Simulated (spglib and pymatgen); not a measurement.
Y$_{2}$Ga$_{2}$Fe$_{15}$: one structure

Space group R-3m, hexagonal axes (No. 166); a = b = 8.4542 Å, c = 12.4938 Å, α = β = 90.00°, γ = 120.00°

| atom | site | symmetry | x | y | z |
|---|---|---|---|---|---|
| Y | 6c | 3m | 0.0000 | 0.0000 | 0.3473 |
| Ga | 6c | 3m | 0.0000 | 0.0000 | 0.1028 |
| Fe | 9d | .2/m | 0.5000 | 0.5000 | 0.5000 |
| Fe | 18f | .2 | 0.0000 | 0.2994 | 0.0000 |
| Fe | 18h | .m | 0.0009 | 0.5004 | 0.1588 |

Question: List the strongest reflections for Fe Kα radiation (λ = 1.93735 Å).

Answer: Simulated powder pattern, Fe Kα, λ = 1.93735 Å (kinematic, ideal powder, no thermal factors, no anomalous dispersion; the 30 strongest lines at most, above 1 %, up to 2θ = 90°):

| 2θ (°) | I/Imax (%) | hkl |
|---|---|---|
| 17.64 | 7.3 | (1 0 -1 1) |
| 35.72 | 1.9 | (2 0 -2 2) |
| 38.12 | 13 | (1 1 -2 3) |
| 39.41 | 14 | (1 0 -1 4) |
| 45.02 | 2.5 | (1 2 -3 2) |
| 46.77 | 46 | (3 0 -3 0) |
| 48.12 | 31 | (0 2 -2 4) |
| 48.36 | 1.6 | (0 1 -1 5) |
| 54.56 | 69 | (2 2 -4 0) |
| 54.78 | 100 | (0 3 -3 3)+(3 0 -3 3) |
| 55.45 | 37 | (0006) |
| 55.77 | 21 | (2 1 -3 4) |
| 55.99 | 13 | (2 0 -2 5) |
| 57.80 | 2.5 | (1 3 -4 1) |
| 61.86 | 58 | (2 2 -4 3) |
| 62.47 | 15 | (1 1 -2 6) |
| 62.98 | 5.3 | (1 2 -3 5) |
| 64.67 | 4.1 | (4 0 -4 1) |
| 66.94 | 3.1 | (0 4 -4 2) |
| 67.92 | 2.4 | (1 0 -1 7) |
| 69.36 | 3.1 | (1 3 -4 4) |
| 73.34 | 2.4 | (2 3 -5 2) |
| 74.28 | 1.7 | (0 2 -2 7) |
| 75.40 | 3.6 | (3 0 -3 6)+(0 3 -3 6) |
| 80.45 | 6.2 | (2 1 -3 7) |
| 80.99 | 6.0 | (4 1 -5 3)+(1 4 -5 3) |
| 81.54 | 14 | (2 2 -4 6) |
| 81.81 | 12 | (3 2 -5 4) |
| 86.86 | 5.6 | (3 3 -6 0) |
| 88.04 | 5.0 | (2 3 -5 5) |

Coordinates from mp-1188725 of the Materials Project (computed, not measured). Worked out with spglib and pymatgen to 0.01 Å.
